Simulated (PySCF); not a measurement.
Computed shifts of a molecule C₂H₄BF₃, PySCF with PBE0/pcSseg-1, GIAO, gas phase, atoms alike by connectivity averaged where their shifts nearly agree, in ppm (number of nuclei): ¹³C: 135.9 (1), 16.9 (1). ¹⁹F: -93.5 (3). ¹H: 7.17 (1), 1.69 (3). References: ¹¹B against BF3 (σ = 88.8 ppm); ¹³C against TMS (σ = 186.3 ppm); ¹⁹F against CFCl3 (σ = 167.2 ppm); ¹H against TMS (σ = 31.56 ppm), references at their B3LYP-D3(BJ)/def2-TZVP geometries, non-relativistic. Geometry optimised at r2SCAN-D4/def2-SVP. One conformer was computed; it need not be the lowest.

Q: Pick the molecule that these values belong to.
A. CB(F)C(F)F
B. FCB(F)CF
C. CBC(F)(F)F
D. C[C@H](F)B(F)F

A: C, CBC(F)(F)F
